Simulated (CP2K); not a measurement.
CP2K 2026.2, DFT, PBE, Gaussian and plane waves, DZVP-MOLOPT bases, GTH-PBE potentials: CsPbBr3, atoms displaced (from the phase in space group 221, mp-600089) (Br3CsPb), 5 atoms. Basis and mesh were picked for this test and aren't claimed converged.

cell: 5.95, 5.95, 5.95 Å; 90, 90, 90°
distance to the nearest atom: 2.95 to 4.16 Å
task: scf
basis: Br=DZVP-MOLOPT-SR-GTH-q7 Cs=DZVP-MOLOPT-SR-GTH-q9 Pb=DZVP-MOLOPT-SR-GTH-q4
GLOBAL/RUN_TYPE: ENERGY_FORCE
GLOBAL/PRINT_LEVEL: LOW
QS/METHOD: GPW
QS/EPS_DEFAULT: 1e-12
MGRID/CUTOFF: 400 Ry
MGRID/REL_CUTOFF: 50 Ry
SCF/SCF_GUESS: ATOMIC
SCF/EPS_SCF: 1e-06
SCF/MAX_SCF: 150
SCF/DIAGONALIZATION/ALGORITHM: STANDARD
SCF/ADDED_MOS: 6
SCF/SMEAR/METHOD: FERMI_DIRAC
SCF/SMEAR/ELECTRONIC_TEMPERATURE: [K] 300
KPOINTS/SCHEME: MONKHORST-PACK 4 4 4
KPOINTS/GAMMA_CENTERED: T
GLOBAL/PREFERRED_DIAG_LIBRARY: ELPA (default)
MGRID/NGRIDS: 4 (default)
basis functions: 66

Settings of this run: SCF/MIXING/METHOD = BROYDEN_MIXING, SCF/MIXING/ALPHA = 0.4, SCF/MIXING/NBUFFER = 8, SCF/MIXING/BETA = 2.5, SCF/MIXING/NSKIP = 0; 2 ranks.

```tsv
step	method	convergence	change of energy (Ha)
1	NoMix/Diag.	2.01813258	-6.41E+01
2	Broy./Diag.	0.01645266	8.67E-01
3	Broy./Diag.	0.12893275	-4.22E-01
4	Broy./Diag.	0.01031586	-6.76E-01
5	Broy./Diag.	0.01771691	-2.05E-02
6	Broy./Diag.	0.00824806	5.45E-02
7	Broy./Diag.	0.00479960	7.52E-02
8	Broy./Diag.	0.00395657	3.68E-02
9	Broy./Diag.	0.00140070	1.57E-02
10	Broy./Diag.	0.00215575	1.01E-03
11	Broy./Diag.	0.00069004	9.01E-04
12	Broy./Diag.	0.00048472	1.24E-04
13	Broy./Diag.	0.00033898	2.63E-03
14	Broy./Diag.	0.00014675	1.43E-03
15	Broy./Diag.	0.00009477	9.50E-04
16	Broy./Diag.	0.00002039	1.97E-04
17	Broy./Diag.	0.00001345	-1.15E-04
18	Broy./Diag.	0.00001759	-3.54E-04
19	Broy./Diag.	0.00000832	-2.40E-04
20	Broy./Diag.	0.00000307	-7.75E-06
21	Broy./Diag.	0.00000404	-7.22E-06
22	Broy./Diag.	0.00000733	-1.88E-05
23	Broy./Diag.	0.00000276	1.46E-05
24	Broy./Diag.	0.00000225	1.88E-05
25	Broy./Diag.	0.00000137	3.77E-06
26	Broy./Diag.	0.00000154	4.10E-07
27	Broy./Diag.	0.00000057	-2.26E-06
```

It converged after 27 SCF steps.

### Question
The cycle is slow. Which setting should be changed?

### Answer
This is not unique; one that fits is SCF/MIXING/BETA = 0.5 (default) (10 SCF steps), all else kept. The other changes of this size gave: SCF/MIXING/BETA = 1 (14); SCF/MIXING/BETA = 1.5 (17). The first change moves the result by: energy under 0.001 meV/atom, forces (largest component) under 0.001 meV/Å. Counts are of single runs.
